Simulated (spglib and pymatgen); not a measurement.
The cell below is in an arbitrary setting: basis, origin, orientation and order of atoms are not standard.

```
TbSiRu
1.0
   -7.02329     4.36766     0.00000
    7.02329    -4.36766    -7.00065
   -7.02329     0.00000     0.00000
Ru Si Tb
4 4 4
Direct
  0.06899   0.98229   0.24572
  0.43251   0.84581   0.44404
  0.43251   0.34581   0.74572
  0.06899   0.48229   0.94404
  0.39365   0.80695   0.78802
  0.39365   0.30695   0.40174
  0.10785   0.02115   0.90174
  0.10785   0.52115   0.28802
  0.68635   0.09965   0.11328
  0.68635   0.59965   0.07648
  0.81515   0.22845   0.61328
  0.81515   0.72845   0.57648
```

Task: Determine the space group and list the independent atoms.

Result: Orthorhombic, point group mmm, Pearson symbol oP12; the primitive cell holds 12 atoms. Sites, in one of the equivalent choices of origin:

Space group Pnma (No. 62); a = 7.0233 Å, b = 4.3677 Å, c = 7.0007 Å, α = 90.00°, β = 90.00°, γ = 90.00°

| atom | site | symmetry | x | y | z |
|---|---|---|---|---|---|
| Tb | 4c | .m. | 0.4816 | 0.2500 | 0.3144 |
| Si | 4c | .m. | 0.1931 | 0.7500 | 0.3929 |
| Ru | 4c | .m. | 0.1508 | 0.2500 | 0.5682 |

The structure is the DFT-relaxed one (GGA, GGA+U or r2SCAN) of Materials Project entry mp-20645. Analysis: spglib and pymatgen, 0.01 Å.
